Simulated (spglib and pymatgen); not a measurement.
The cell below is in an arbitrary setting: basis, origin, orientation and order of atoms are not standard.

```yaml
crystal:
  lattice:
    - [5.00192, 0.00000, -6.98041]
    - [5.00192, 5.00192, -6.98041]
    - [5.00192, 5.00192, 0.00000]
  atoms:
    - { symbol: B, position: [0.65542, 0.47878, 0.63586] }
    - { symbol: B, position: [0.30614, 0.01348, 0.60116] }
    - { symbol: B, position: [0.30614, 0.51348, 0.27580] }
    - { symbol: B, position: [0.30614, 0.32806, 0.96122] }
    - { symbol: B, position: [0.65542, 0.16420, 0.27580] }
    - { symbol: B, position: [0.65542, 0.66420, 0.95044] }
    - { symbol: B, position: [0.65542, 0.97878, 0.96122] }
    - { symbol: B, position: [0.30614, 0.82806, 0.28658] }
    - { symbol: Co, position: [0.22663, 0.88799, 0.98080] }
    - { symbol: Co, position: [0.73493, 0.87969, 0.73495] }
    - { symbol: Co, position: [0.22663, 0.11257, 0.25622] }
    - { symbol: Co, position: [0.73493, 0.60427, 0.25622] }
    - { symbol: Co, position: [0.73493, 0.10427, 0.01037] }
    - { symbol: Co, position: [0.22663, 0.61257, 0.50207] }
    - { symbol: Co, position: [0.22663, 0.38799, 0.22665] }
    - { symbol: Co, position: [0.73493, 0.37969, 0.98080] }
    - { symbol: Dy, position: [0.98078, 0.49613, 0.61851] }
    - { symbol: Dy, position: [0.98078, 0.99613, 0.61851] }
```

Find the space group, the conventional cell and the occupied Wyckoff positions.

Tetragonal, point group 4/mmm, Pearson symbol tP18; the primitive cell holds 18 atoms. Sites, in one of the equivalent choices of origin:

Space group P4₂/nmc, origin choice 1 (No. 137); a = 5.002 Å, b = 5.002 Å, c = 6.980 Å, α = 90.00°, β = 90.00°, γ = 90.00°

| atom | site | symmetry | x | y | z |
|---|---|---|---|---|---|
| Dy | 2a | -4m2 | 0.0000 | 0.0000 | 0.0000 |
| Co | 8g | .m. | 0.0000 | 0.2459 | 0.3623 |
| B | 8g | .m. | 0.3254 | 0.0000 | 0.3427 |

Coordinates from mp-1189595 of the Materials Project (computed, not measured). By spglib and pymatgen, symprec 0.01 Å.
